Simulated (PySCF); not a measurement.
Gas-phase reaction: CH3Si(OH)3 + 3 C2H6 = CH3SiH3 + 3 CH3CHO (ethanal) + 6 H

Computed with PySCF and rigid-rotor harmonic-oscillator thermochemistry at 1 bar. † marks an energy on the PBE0/def2-TZVP geometry and frequencies; other levels use their own. 6-31G* has spherical d functions here. Open shells (unrestricted): H (multiplicity 2); the rest are closed-shell singlets. B3LYP is the form with VWN-RPA correlation. No R ln 2 is added for the mirror-image form of CH3Si(OH)3. CH3Si(OH)3: computed as isolated molecules; such fragments, hydroxides, amides, oligomers or adducts are transient or little studied in the gas. The harmonic model lacks anharmonicity and excited electronic states, which grow with temperature; levels with a mode under 35 cm⁻¹ are left out. Internal rotation in CH3Si(OH)3, C2H6, CH3SiH3, CH3CHO (ethanal) is treated as a harmonic vibration of one conformer, which makes the entropy rough.

ΔH° and ΔS° at 298 K: B3LYP/6-31G* 1964 kJ, 693 J/K; B3LYP/def2-TZVP† 2025 kJ, 695 J/K; BLYP/def2-TZVP† 1946 kJ, 695 J/K; PBE0/def2-QZVP† 2028 kJ, 695 J/K; r2SCAN/def2-TZVP† 2040 kJ, 695 J/K.

**Question.** With the heat capacities included, give log10 K (1 bar) at 800, 1000, 1200, 1600, 2000 K from B3LYP/6-31G*, B3LYP/def2-TZVP†, BLYP/def2-TZVP†, PBE0/def2-QZVP†, r2SCAN/def2-TZVP†.

**Answer.** 
| T (K) | B3LYP/6-31G* | B3LYP/def2-TZVP† | BLYP/def2-TZVP† | PBE0/def2-QZVP† | r2SCAN/def2-TZVP† |
|---|---|---|---|---|---|
| 800 | -90.7 | -94.6 | -89.5 | -94.9 | -95.6 |
| 1000 | -64.6 | -67.7 | -63.6 | -67.9 | -68.5 |
| 1200 | -47.1 | -49.7 | -46.3 | -49.9 | -50.4 |
| 1600 | -25.2 | -27.2 | -24.6 | -27.3 | -27.7 |
| 2000 | -12.1 | -13.6 | -11.6 | -13.7 | -14.0 |
